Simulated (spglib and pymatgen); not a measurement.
Space group Pbcm (No. 57); a = 13.1259 Å, b = 12.0426 Å, c = 14.0759 Å, α = β = γ = 90.00°

```tsv
atom	site	symmetry	x	y	z
Hg	4d	..m	0.1099	0.1055	0.2500
S	8e	1	0.5171	0.1159	0.1490
S	8e	1	0.3747	0.1295	0.1546
```

Compute the powder pattern for neutron radiation (λ = 1.5401 Å).

Simulated powder pattern, neutron, λ = 1.5401 Å (kinematic, ideal powder, no thermal factors, coherent scattering alone; the 30 strongest lines at most, above 1 %, up to 2θ = 90°):

```json
[
 {"2θ (°)": "9.96", "d (Å)": "8.874", "I/Imax (%)": "31", "hkl": "(110)"},
 {"2θ (°)": "11.78", "d (Å)": "7.507", "I/Imax (%)": "54", "hkl": "(111)"},
 {"2θ (°)": "12.56", "d (Å)": "7.038", "I/Imax (%)": "47", "hkl": "(002)"},
 {"2θ (°)": "14.26", "d (Å)": "6.203", "I/Imax (%)": "12", "hkl": "(102)"},
 {"2θ (°)": "15.99", "d (Å)": "5.536", "I/Imax (%)": "100", "hkl": "(021)"},
 {"2θ (°)": "16.06", "d (Å)": "5.514", "I/Imax (%)": "15", "hkl": "(112)"},
 {"2θ (°)": "16.60", "d (Å)": "5.333", "I/Imax (%)": "21", "hkl": "(211)"},
 {"2θ (°)": "19.89", "d (Å)": "4.459", "I/Imax (%)": "12", "hkl": "(212)"},
 {"2θ (°)": "20.97", "d (Å)": "4.232", "I/Imax (%)": "12", "hkl": "(221)"},
 {"2θ (°)": "22.50", "d (Å)": "3.947", "I/Imax (%)": "22", "hkl": "(311)"},
 {"2θ (°)": "24.44", "d (Å)": "3.638", "I/Imax (%)": "20", "hkl": "(213)"},
 {"2θ (°)": "24.97", "d (Å)": "3.562", "I/Imax (%)": "27", "hkl": "(123)"},
 {"2θ (°)": "26.19", "d (Å)": "3.399", "I/Imax (%)": "25", "hkl": "(104)"},
 {"2θ (°)": "28.96", "d (Å)": "3.079", "I/Imax (%)": "15", "hkl": "(232)"},
 {"2θ (°)": "29.64", "d (Å)": "3.011", "I/Imax (%)": "16", "hkl": "(040)"},
 {"2θ (°)": "29.71", "d (Å)": "3.003", "I/Imax (%)": "13", "hkl": "(214)"},
 {"2θ (°)": "31.66", "d (Å)": "2.823", "I/Imax (%)": "17", "hkl": "(421)"},
 {"2θ (°)": "32.30", "d (Å)": "2.768", "I/Imax (%)": "12", "hkl": "(042)"},
 {"2θ (°)": "32.81", "d (Å)": "2.727", "I/Imax (%)": "12", "hkl": "(332)"},
 {"2θ (°)": "35.45", "d (Å)": "2.529", "I/Imax (%)": "15", "hkl": "(215)"},
 {"2θ (°)": "35.83", "d (Å)": "2.503", "I/Imax (%)": "33", "hkl": "(125)"},
 {"2θ (°)": "36.56", "d (Å)": "2.455", "I/Imax (%)": "12", "hkl": "(423)"},
 {"2θ (°)": "36.57", "d (Å)": "2.454", "I/Imax (%)": "16", "hkl": "(234)"},
 {"2θ (°)": "37.89", "d (Å)": "2.372", "I/Imax (%)": "13", "hkl": "(521)"},
 {"2θ (°)": "38.96", "d (Å)": "2.309", "I/Imax (%)": "13", "hkl": "(106)"},
 {"2θ (°)": "39.96", "d (Å)": "2.254", "I/Imax (%)": "20", "hkl": "(144)"},
 {"2θ (°)": "46.89", "d (Å)": "1.935", "I/Imax (%)": "11", "hkl": "(236)"},
 {"2θ (°)": "49.57", "d (Å)": "1.837", "I/Imax (%)": "11", "hkl": "(711)"},
 {"2θ (°)": "49.70", "d (Å)": "1.832", "I/Imax (%)": "14", "hkl": "(146)"},
 {"2θ (°)": "56.70", "d (Å)": "1.622", "I/Imax (%)": "11", "hkl": "(165)"}
]
```

Coordinates from mp-1106367 of the Materials Project (computed, not measured). Worked out with spglib and pymatgen to 0.01 Å.
